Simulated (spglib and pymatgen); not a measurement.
A powder of Ag5(PbO3)2 is trigonal.

Simulated powder pattern, Cu Kα1, λ = 1.54056 Å (kinematic, ideal powder, no thermal factors, no anomalous dispersion; the 18 strongest lines at most, above 1 %, up to 2θ = 90°):

```
2θ (°)  I/Imax (%)
------  ----------
22.02           17
27.56           20
29.98           51
32.66          100
33.09           80
34.76           24
37.52           81
52.35           43
53.24           16
54.95           46
55.24           22
55.51           17
62.31           25
69.44           13
69.93           14
72.15           19
87.77           14
89.38           19
```

What lattice and cell parameters give these lines?

Centring P, a = 5.9555 Å, b = 5.9555 Å, c = 6.4676 Å, α = 90.00°, β = 90.00°, γ = 120.00°. Lines: 22.02° (1 0 -1 1), 27.56° (0002), 29.98° (1 1 -2 0), 32.66° (1 0 -1 2), 33.09° (1 1 -2 1)+(2 -1 -1 1), 34.76° (2 0 -2 0), 37.52° (2 0 -2 1), 52.35° (2 -1 -1 3)+(1 1 -2 3), 53.24° (3 0 -3 0), 54.95° (2 1 -3 2)+(3 -1 -2 2), 55.24° (3 0 -3 1), 55.51° (2 0 -2 3), 62.31° (2 2 -4 0), 69.44° (4 -2 -2 2)+(2 2 -4 2), 69.93° (3 0 -3 3), 72.15° (4 -1 -3 2)+(3 1 -4 2), 87.77° (5 -2 -3 2)+(3 2 -5 2), 89.38° (2 2 -4 4)+(4 -2 -2 4). The structure behind the pattern has space group P-31m (No. 162); the lines alone need not fix it.

Structure: Materials Project mp-22286, relaxed with DFT. By spglib and pymatgen, symprec 0.01 Å.
